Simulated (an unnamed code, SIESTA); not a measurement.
# CuI (P1, 2 atoms in the cell) computed with different codes at matched settings

Relaxation of cell and atoms.

```
CuI
1.0
    0.00000     3.02500     3.02500
    3.02500     0.00000     3.02500
    3.02500     3.02500     0.00000
Cu I
1 1
Cartesian
  0.00552   0.01221   0.01434
  1.50698   1.50029   1.49816
```

Shared settings, as the unnamed code writes them: kpoints.mp_grid.grid = 6 6 6; scf.occupations.method = fermi_dirac; scf.occupations.width = 0.0007 Ry. Potentials and cutoffs stand in the table.

| code | model | final volume (Å³/atom) | gap on the mesh (eV) | cutoff |
|---|---|---|---|---|
| SIESTA | GGA PBE, numerical atomic orbitals DZP, PseudoDojo PBE standard norm-conserving potentials (rewritten from UPF to PSML) | 28.76 | 1.782 | grid 400 Ry |
| unnamed code | PBE, default PAW files | 28.10 | 1.099 | default |

Gaps are read on the mesh.

On the unnamed code's run: spin-orbit coupling is off.

The spread over the programs that give each value: final volume within 0.66 Å³/atom; gap on the mesh within 0.683 eV.

SIESTA uses small atom-centred bases, whose incompleteness enters pressures, forces and empty levels differently from a plane-wave cutoff. The programs treat the finite-basis stress differently while the cell relaxes: the unnamed code adds an estimate of it.

The starting cell has typed, rounded lattice constants, without a prior relaxation at this level. Its atoms were displaced at random from the sites of space group no. 216.

Keys are those of the unnamed code.
